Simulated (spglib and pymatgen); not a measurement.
**LaAl3Au: a form to analyse**

Space group I4mm (No. 107); a = b = 4.363 Å, c = 10.922 Å, α = β = γ = 90.00°

| atom | site | symmetry | x | y | z |
|---|---|---|---|---|---|
| La | 2a | 4mm | 0.0000 | 0.0000 | 0.9891 |
| Al | 2a | 4mm | 0.0000 | 0.0000 | 0.3983 |
| Al | 4b | 2mm. | 0.0000 | 0.5000 | 0.2503 |
| Au | 2a | 4mm | 0.0000 | 0.0000 | 0.6280 |

**Question.** Which lines does a powder of this crystal give with Mo Kα radiation (λ = 0.71073 Å)?

**Answer.** Simulated powder pattern, Mo Kα, λ = 0.71073 Å (kinematic, ideal powder, no thermal factors, no anomalous dispersion; the 30 strongest lines at most, above 1 %, up to 2θ = 45°):

```
2θ (°)  d (Å)  I/Imax (%)    hkl
------  -----  ----------  -----
7.46    5.461          33  (002)
10.06   4.052          45  (101)
13.23   3.085          59  (110)
14.61   2.795         100  (103)
15.21   2.686          53  (112)
18.75   2.181          44  (200)
20.02   2.045          11  (114)
20.21   2.026          13  (202)
20.96   1.953          34  (105)
21.32   1.921          14  (211)
23.85   1.720          54  (213)
26.20   1.568          18  (116)
26.64   1.543          17  (220)
28.27   1.455          29  (215)
29.46   1.398         8.8  (206)
29.85   1.380          13  (310)
30.51   1.351          13  (303)
30.81   1.338          15  (312)
33.08   1.248         7.4  (118)
34.14   1.211         8.2  (305)
35.77   1.157          11  (208)
36.06   1.148          16  (323)
37.71   1.100          12  (316)
39.23   1.058          10  (325)
40.35   1.030         7.0  (219)
40.68   1.022         7.2  (228)
40.94   1.016          10  (413)
42.72   0.976         7.3  (420)
42.96   0.970         6.5  (318)
43.82   0.952         7.2  (415)
```

Structure: Materials Project mp-1069603, relaxed with DFT. Analysis: spglib and pymatgen, 0.01 Å.
